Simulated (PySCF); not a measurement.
Gas-phase reaction: 4 SiHF2 + O2 + 4 H → 2 H3SiOH + 2 SiF4

Computed with PySCF and rigid-rotor harmonic-oscillator thermochemistry at 1 bar. † marks an energy on the PBE0/def2-TZVP geometry and frequencies; other levels use their own. CCSD(T) freezes the core. 6-31G* has spherical d functions here. Open shells (unrestricted): SiHF2 (multiplicity 2), O2 (multiplicity 3), H (multiplicity 2); the rest are closed-shell singlets. B3LYP is the form with VWN-RPA correlation. SiHF2, H3SiOH: computed as isolated molecules; such fragments, hydroxides, amides, oligomers or adducts are transient or little studied in the gas. CCSD(T) isn't extrapolated to the basis-set limit; its ΔH°(298 K) is -2162.7 kJ in def2-SVP and -2285.7 kJ in def2-TZVPP. The harmonic model lacks anharmonicity and excited electronic states, which grow with temperature; levels with a mode under 35 cm⁻¹ are left out. Internal rotation in H3SiOH is treated as a harmonic vibration of one conformer, which makes the entropy rough.

```
level                ΔE electronic, kJ  ΔH°(298 K), kJ  ΔS°(298 K), J/K  ΔG°(2500 K), kJ
-------------------  -----------------  --------------  ---------------  ---------------
B3LYP/6-31G*                     -2248           -2152             -671             -415
CCSD(T)/def2-SVP†                -2258           -2163             -669             -432
CCSD(T)/def2-TZVPP†              -2382           -2286             -669             -555
PBE0/def2-QZVP†                  -2264           -2168             -669             -438
PBE0/def2-SVP†                   -2208           -2112             -669             -381
r2SCAN/def2-TZVP†                -2266           -2170             -669             -439
LDA/def2-TZVP†                   -2436           -2340             -669             -609
ωB97X-V/def2-TZVP†               -2335           -2239             -669             -508
```
ΔH° is lowest at LDA/def2-TZVP† and highest at PBE0/def2-SVP†. No reference value is set beside these.
